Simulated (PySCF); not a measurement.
Job for PySCF: D3(BJ) and D4 dispersion corrections on C5H12 (SMILES CCC(C)C), a point of a torsion scan.

```python
from pyscf import gto
from pyscf.dispersion import dftd3, dftd4

mol = gto.M(
    atom='''
    C     1.63473919    0.83914236    0.06520870
    C     0.73163243    0.21937269    1.12654681
    C    -0.59000572   -0.39822804    0.61417923
    C    -0.57788706   -0.73835079   -0.87484330
    C    -1.75502177    0.55539279    0.89040730
    H     2.51157726    1.27069558    0.54420011
    H     1.97294872    0.09603483   -0.65055679
    H     1.12189866    1.63376966   -0.47207834
    H     0.49653093    0.97723750    1.87555274
    H     1.30884618   -0.55983058    1.63214645
    H    -0.77285759   -1.32207384    1.17300576
    H    -0.47453577    0.15791791   -1.47935887
    H    -1.51346305   -1.22403877   -1.14574060
    H     0.23478057   -1.42021392   -1.11487636
    H    -1.59591229    1.50288471    0.37961572
    H    -1.85138891    0.75057905    1.95639278
    H    -2.69187025    0.12980014    0.53671506
    ''',
    basis='def2-svp',
    charge=0, spin=0, verbose=0, max_memory=1800)
d3, d4 = {}, {}
for xc in ['hf', 'pbe', 'blyp', 'revpbe', 'tpss', 'r2scan', 'b3lyp', 'pbe0', 'bhlyp', 'camb3lyp', 'b2plyp']:
    d3[xc] = float(dftd3.DFTD3Dispersion(mol, xc=xc, version='d3bj', atm=False).get_dispersion()['energy'])
    print(f'D3(BJ) {xc:10s} {d3[xc]:14.8f} Eh')
for xc in ['hf', 'pbe', 'blyp', 'revpbe', 'tpss', 'r2scan', 'b3lyp', 'pbe0', 'bhlyp', 'camb3lyp', 'b2plyp']:
    d4[xc] = float(dftd4.DFTD4Dispersion(mol, xc={'camb3lyp': 'cam-b3lyp'}.get(xc, xc), atm=True).get_dispersion()['energy'])
    print(f'D4     {xc:10s} {d4[xc]:14.8f} Eh')
```

The log:

```
D3(BJ) hf            -0.09328707 Eh
D3(BJ) pbe           -0.01306407 Eh
D3(BJ) blyp          -0.02637858 Eh
D3(BJ) revpbe        -0.03352588 Eh
D3(BJ) tpss          -0.01606551 Eh
D3(BJ) r2scan        -0.00375407 Eh
D3(BJ) b3lyp         -0.02140900 Eh
D3(BJ) pbe0          -0.01100832 Eh
D3(BJ) bhlyp         -0.01603026 Eh
D3(BJ) camb3lyp      -0.00943459 Eh
D3(BJ) b2plyp        -0.00953513 Eh
D4     hf            -0.04413568 Eh
D4     pbe           -0.01184733 Eh
D4     blyp          -0.02635942 Eh
D4     revpbe        -0.04106900 Eh
D4     tpss          -0.01600682 Eh
D4     r2scan        -0.00314735 Eh
D4     b3lyp         -0.01868389 Eh
D4     pbe0          -0.00994057 Eh
D4     bhlyp         -0.01262535 Eh
D4     camb3lyp      -0.00986232 Eh
D4     b2plyp        -0.00829907 Eh
```

The run finished.

Cost: about 0.05 core-seconds (a rough figure).
